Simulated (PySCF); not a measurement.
Gas-phase reaction: 2 GaH2Cl + H2 → Ga2H6 + Cl2

Method: PySCF energies plus ideal-gas RRHO corrections (1 bar). † marks an energy on the PBE0/def2-TZVP geometry and frequencies; other levels use their own. MP2 and CCSD(T) freeze the core. 6-31G* has spherical d functions here. All species are closed-shell singlets. B3LYP is the form with VWN-RPA correlation. Ga: all electrons, no relativistic terms. GaH2Cl, Ga2H6: computed as isolated molecules; such fragments, hydroxides, amides, oligomers or adducts are transient or little studied in the gas. MP2 isn't extrapolated to the basis-set limit. CCSD(T) isn't extrapolated to the basis-set limit.

```csv
level,"ΔH°(298 K), kJ"
B3LYP/6-31G*,333
B3LYP/def2-TZVP†,315
CCSD(T)/def2-TZVPP†,___
M06-2X/def2-TZVP†,325
MP2/def2-TZVPP†,___
PBE/def2-SVP,___
PBE/def2-TZVP†,___
r2SCAN/def2-TZVP†,302
```

Problem. Fill in the missing entries.

Solution. 
- CCSD(T)/def2-TZVPP†, ΔH°(298 K), kJ: 305
- MP2/def2-TZVPP†, ΔH°(298 K), kJ: 325
- PBE/def2-SVP, ΔH°(298 K), kJ: 300
- PBE/def2-TZVP†, ΔH°(298 K), kJ: 285
